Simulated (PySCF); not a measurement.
SnHF2Br, SMILES [F][SnH]([F])[Br].

The structure is a stationary point at B3LYP-D3(BJ)/def2-SVP. The structure was generated by enumeration; whether it is a known compound was not checked. The def2 effective core potentials stand for the cores of Sn; spin–orbit coupling is left out.

Two levels are set side by side: TDDFT-PBE/def2-SVPD (PySCF) and TDDFT-CAM-B3LYP/def2-SVPD (PySCF). Vertical, same geometry. The lowest singlet is HOMO−1→LUMO 100 % with PBE and HOMO→LUMO 96 % with the other functional; states are paired by order. Differences are taken from unrounded values.

| quantity | TDDFT-CAM-B3LYP |
|---|---|
| lowest singlet excitation (eV) | 5.28 |
| lowest triplet excitation (TDA) (eV) | 4.77 |
| first bright state (f over 0.05) (eV) | 7.00 |
| its oscillator strength | 0.19 |

**Question.** What does TDDFT-PBE give, and how far is it from TDDFT-CAM-B3LYP? (Estimate from the structure and the level; the computed values follow.)

**Answer.** 
```csv
quantity,TDDFT-PBE,TDDFT-PBE minus TDDFT-CAM-B3LYP
lowest singlet excitation (eV),4.51,-0.77
lowest triplet excitation (TDA) (eV),4.11,-0.66
first bright state (f over 0.05) (eV),5.82,-1.18
its oscillator strength,0.08,-0.11
```

A lower first singlet is the usual sign of a functional without exact exchange. Differences between two approximate levels are no errors against the true value.

Rough cost on one machine, each run with all the roots and properties that it gave: TDDFT-CAM-B3LYP against TDDFT-PBE about 7 times.
